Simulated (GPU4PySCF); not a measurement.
Hf(Cp)2(Me)2 (C12H16Hf), SMILES [CH3][Hf+2][CH3].c1cc[cH-]c1.c1c[cH-]cc1 (of its parts, which are bonded in the computed structure), neutral, multiplicity 1.

Geometry optimised at r2SCAN-D4/def2-TZVP. The multiplicity is an assumed one; no other spin state was optimised. The isomer is the one that the SMILES or the coordinates give; other isomers of the formula were not compared. The def2 effective core potentials stand for the cores of Hf; spin–orbit coupling is left out.

All values below come from r2SCAN-D4/def2-TZVP (GPU4PySCF).

Frequencies are harmonic and unscaled.

Task: Give all harmonic wavenumbers and intensities. (An estimate is asked for; the answer gives what the named calculation found.)

Result: 
```tsv
mode	ν (cm⁻¹)	IR (km/mol)	Raman (Å⁴/amu)	depolarisation	moving atoms (share of kinetic energy)
1	22	0.0	0.0	–	C 77 %, H 23 %
2	47	0.3	0.0	–	C 76 %, H 22 %
3	125	0.0	0.7	0.75	C 69 %, Hf 21 %, H 10 %
4	128	0.3	0.0	–	C 56 %, Hf 29 %, H 15 %
5	140	1.1	4.2	0.75	C 60 %, H 33 %
6	177	0.0	3.2	0.75	H 66 %, C 34 %
7	186	0.2	1.7	0.75	H 58 %, C 38 %
8	209	0.0	2.5	0.75	H 60 %, C 40 %
9	216	0.4	1.5	0.75	H 62 %, C 37 %
10	243	0.4	1.1	0.75	C 75 %, H 25 %
11	248	4.6	11.6	0.31	C 84 %, H 15 %
12	277	0.0	6.5	0.54	C 77 %, H 19 %
13	282	1.7	3.0	0.74	C 75 %, H 18 %
14	283	0.1	6.3	0.37	C 74 %, H 17 %, Hf 9 %
15	287	19.7	0.5	0.75	C 49 %, Hf 38 %, H 13 %
16	433	13.5	1.0	0.75	H 54 %, C 43 %
17	469	27.5	24.1	0.01	C 74 %, H 21 %
18	479	23.3	6.2	0.75	H 53 %, C 41 %
19	515	18.1	1.7	0.34	H 78 %, C 21 %
20	603	0.0	0.0	–	H 71 %, C 29 %
21	612	3.0	0.0	–	H 57 %, C 42 %
22	623	0.0	0.8	0.74	C 75 %, H 25 %
23	627	0.0	0.1	0.75	C 87 %, H 13 %
24	631	0.1	1.0	0.42	C 83 %, H 17 %
25	637	5.2	0.2	0.75	C 59 %, H 41 %
26	801	65.8	0.9	0.75	H 80 %, C 20 %
27	806	0.1	0.4	0.70	H 78 %, C 22 %
28	814	31.1	1.2	0.75	H 79 %, C 21 %
29	816	205.2	0.2	0.75	H 85 %, C 15 %
30	817	2.7	2.9	0.58	H 79 %, C 20 %
31	823	52.1	0.7	0.14	H 88 %, C 12 %
32	858	0.0	0.4	0.75	C 84 %, H 16 %
33	858	0.0	0.2	0.75	C 86 %, H 14 %
34	859	0.0	0.4	0.69	C 84 %, H 16 %
35	863	0.8	0.6	0.75	C 83 %, H 17 %
36	897	0.1	0.5	0.74	H 86 %, C 14 %
37	908	0.3	0.1	0.74	H 85 %, C 15 %
38	914	0.5	0.0	–	H 84 %, C 16 %
39	915	0.0	0.6	0.32	H 84 %, C 16 %
40	1031	5.5	0.8	0.75	H 67 %, C 33 %
41	1034	11.5	0.7	0.59	H 67 %, C 33 %
42	1034	9.8	0.5	0.62	H 68 %, C 32 %
43	1036	21.6	0.1	0.75	H 68 %, C 32 %
44	1079	0.0	0.9	0.75	H 81 %, C 19 %
45	1084	0.0	1.5	0.66	H 82 %, C 18 %
46	1086	0.6	5.9	0.71	H 81 %, C 19 %
47	1087	0.5	4.6	0.75	H 82 %, C 18 %
48	1150	0.1	0.3	0.31	C 90 %, H 10 %
49	1151	0.0	105.2	0.00	C 89 %, H 11 %
50	1160	23.9	9.5	0.75	H 80 %, C 20 %
51	1165	12.2	6.1	0.33	H 80 %, C 20 %
52	1282	0.0	0.0	–	H 77 %, C 23 %
53	1283	0.0	0.0	–	H 77 %, C 23 %
54	1393	0.0	1.7	0.74	C 88 %, H 12 %
55	1393	1.0	1.2	0.75	C 88 %, H 12 %
56	1396	0.3	7.0	0.75	C 88 %, H 12 %
57	1397	0.4	5.9	0.71	C 88 %, H 12 %
58	1433	0.5	7.0	0.75	H 94 %
59	1433	5.7	2.3	0.75	H 94 %
60	1439	3.8	6.4	0.69	H 94 %
61	1439	7.4	0.4	0.75	H 94 %
62	1467	1.1	4.1	0.75	C 66 %, H 34 %
63	1468	0.3	4.8	0.75	C 66 %, H 34 %
64	1469	4.5	0.8	0.75	C 67 %, H 33 %
65	1470	0.7	4.3	0.74	C 67 %, H 33 %
66	2990	13.6	17.1	0.48	H 97 %
67	2991	18.0	313.9	0.00	H 97 %
68	3069	12.4	20.6	0.75	H 91 %, C 9 %
69	3070	17.9	98.6	0.74	H 91 %, C 9 %
70	3073	3.2	26.1	0.73	H 91 %, C 9 %
71	3075	57.3	116.6	0.75	H 91 %, C 9 %
72	3218	0.0	18.0	0.73	H 92 %, C 8 %
73	3222	0.3	29.5	0.75	H 92 %, C 8 %
74	3222	0.0	97.8	0.71	H 92 %, C 8 %
75	3223	0.1	102.1	0.75	H 92 %
76	3234	1.8	8.0	0.75	H 91 %, C 9 %
77	3237	3.2	19.3	0.75	H 91 %, C 9 %
78	3241	0.5	41.2	0.59	H 91 %, C 9 %
79	3241	4.1	1.5	0.75	H 91 %, C 9 %
80	3250	0.3	27.8	0.75	H 90 %, C 10 %
81	3251	0.1	387.7	0.05	H 90 %, C 10 %
```
